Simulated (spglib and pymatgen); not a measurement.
```cif
data_F12Ho2K6
_chemical_formula_sum 'K6 Ho2 F12'
_space_group_name_H-M_alt 'P21/c'
_space_group_IT_number 14
_space_group_name_Hall '-P 2ybc'
_cell_length_a 6.24190
_cell_length_b 6.55604
_cell_length_c 10.75633
_cell_angle_alpha 90.000
_cell_angle_beta 124.099
_cell_angle_gamma 90.000
loop_
_space_group_symop_operation_xyz
  'x, y, z'
  '-x, -y, -z'
  '-x, y+1/2, -z+1/2'
  'x, -y+1/2, z+1/2'
loop_
_atom_site_label
_atom_site_type_symbol
_atom_site_symmetry_multiplicity
_atom_site_Wyckoff_symbol
_atom_site_fract_x
_atom_site_fract_y
_atom_site_fract_z
_atom_site_occupancy
K1 K 2 d 0.50000 0.00000 0.50000 1
K2 K 4 e 0.72470 0.05894 0.24502 1
Ho1 Ho 2 a 0.00000 0.00000 0.00000 1
F1 F 4 e 0.24015 0.27082 0.07294 1
F2 F 4 e 0.10587 0.94059 0.22526 1
F3 F 4 e 0.33258 0.82519 0.05113 1
```

### Question
Do the factor-group analysis of the Γ-point phonons.

### Answer
Point group 2/m, 20 atoms in the primitive cell, 60 modes. Γ = 12Ag + 12Bg + 18Au + 18Bu. Acoustic: Au + 2Bu. IR active: 17Au + 16Bu. Raman active: 12Ag + 12Bg. Silent: none. (Labels as in phonopy's character tables, standard setting.)

Structure: Materials Project mp-1211714, relaxed with DFT. By spglib and pymatgen, symprec 0.01 Å.
